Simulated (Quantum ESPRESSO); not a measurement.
# Cost against accuracy: ecutwfc for NaI (P1, 2 atoms in the cell)

```yaml
crystal:
  lattice:
    - [0.00000, 3.21866, 3.21866]
    - [3.21866, 0.00000, 3.21866]
    - [3.21866, 3.21866, 0.00000]
  atoms:
    - { symbol: Na, position: [0.99933, 0.99897, 0.00380] }
    - { symbol: I, position: [0.50067, 0.50103, 0.49620] }
```

Level of theory: LDA (PZ), GBRV 1.5 ultrasoft (LDA) pseudopotentials (plane waves; Quantum ESPRESSO).

Base settings: ecutwfc = 40 Ry; ecutrho = 200 Ry; occupations = fixed; potentials = {Na: na_lda_v1.5.uspp.F.UPF, I: i_lda_v1.uspp.F.UPF}; K_POINTS = automatic 7 7 7 0 0 0; nbnd = 14; conv_thr = 1e-08 Ry; mixing_beta = 0.7.

Misses are taken against the tightest run, 80 Ry (ecutrho: 200 Ry → 400 Ry), which need not be fully converged itself. The energy is the free energy per atom.

The count of work is k-points × plane waves × bands × iterations; it is no time, and leaves out set-up, grids and terms that scale otherwise. Core times come from one kind of shared machine and are given to one figure; runs under 30 s give none.

The starting cell comes from a database of computed structures (which also holds hypothetical and non-ambient phases and stackings), without a prior relaxation at this level. Its atoms were displaced at random from the sites of space group no. 225. Spin-orbit coupling is off.

```tsv
ecutwfc	energy less reference (meV/atom)	pressure less reference (GPa)	gap on the mesh less reference (eV)	count of work / reference	core time / reference (rough)
16 Ry (ecutrho: 200 Ry → 80 Ry)	9362.55	-158.19	-0.050	0.11	–
20 Ry (ecutrho: 200 Ry → 100 Ry)	2471.19	-53.90	-0.005	0.15	–
24 Ry (ecutrho: 200 Ry → 120 Ry)	603.63	-17.17	-0.003	0.17	–
28 Ry (ecutrho: 200 Ry → 140 Ry)	124.85	-4.77	-0.001	0.21	–
32 Ry (ecutrho: 200 Ry → 160 Ry)	19.58	-0.98	0.000	0.25	–
36 Ry (ecutrho: 200 Ry → 180 Ry)	3.50	-0.10	0.000	0.30	–
40 Ry	2.53	0.00	0.000	0.35	–
46 Ry (ecutrho: 200 Ry → 230 Ry)	1.92	-0.02	0.000	0.44	0.4
52 Ry (ecutrho: 200 Ry → 260 Ry)	1.29	0.00	0.000	0.52	0.5
60 Ry (ecutrho: 200 Ry → 300 Ry)	1.17	0.00	0.000	0.64	0.8
70 Ry (ecutrho: 200 Ry → 350 Ry)	0.51	-0.01	0.000	0.81	0.9
80 Ry (ecutrho: 200 Ry → 400 Ry)	0.00	0.00	0.000	1.0	1
```

Coarsest setting among those run that, with all tighter ones, holds the energy within 10 meV/atom of the reference: 36 Ry (ecutrho: 200 Ry → 180 Ry), off by 3.5 meV/atom; it needs 0.30 of the reference's count of work.

The step from 16 Ry (ecutrho: 200 Ry → 80 Ry) to 36 Ry (ecutrho: 200 Ry → 180 Ry): it takes the miss in the energy from 9400 to 3.5 meV/atom, for 2.7 times the count of work.
